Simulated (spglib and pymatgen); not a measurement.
Simulated powder pattern, Cu Kα, λ = 1.54184 Å (kinematic, ideal powder, no thermal factors, no anomalous dispersion; the 14 strongest lines at most, above 1 %, up to 2θ = 90°):

```csv
2θ (°),I/Imax (%)
18.22,44
23.76,27
26.12,100
28.51,33
29.68,18
35.24,19
35.78,31
36.92,38
37.62,32
39.22,18
41.63,32
42.10,37
50.55,24
52.89,24
```

### Question
Pick the candidate that matches the pattern.
(A) Dy3AlFeS7, P6₃ (No. 173), a = b = 9.5638 Å, c = 6.0190 Å, α = β = 90.00°, γ = 120.00°
(B) Nd3AlFeS7, P6₃ (No. 173), a = b = 9.8154 Å, c = 6.2441 Å, α = β = 90.00°, γ = 120.00°
(C) Dy6Al2SiS14, P3 (No. 143), a = b = 9.6863 Å, c = 5.9492 Å, α = β = 90.00°, γ = 120.00°
(D) Dy3AlNiS7, P6₃ (No. 173), a = b = 9.5539 Å, c = 6.1971 Å, α = β = 90.00°, γ = 120.00°

### Answer
A, Dy3AlFeS7, P6₃ (No. 173), a = b = 9.5638 Å, c = 6.0190 Å, α = β = 90.00°, γ = 120.00°

Other candidates: Dy3AlNiS7, DFT-relaxed, Materials Project mp-1192418; Nd3AlFeS7, DFT-relaxed, Materials Project mp-1190721; Dy6Al2SiS14, DFT-relaxed, Materials Project mp-1225400.

Coordinates from mp-1191911 of the Materials Project (computed, not measured). (spglib and pymatgen; tolerance 0.01 Å.)
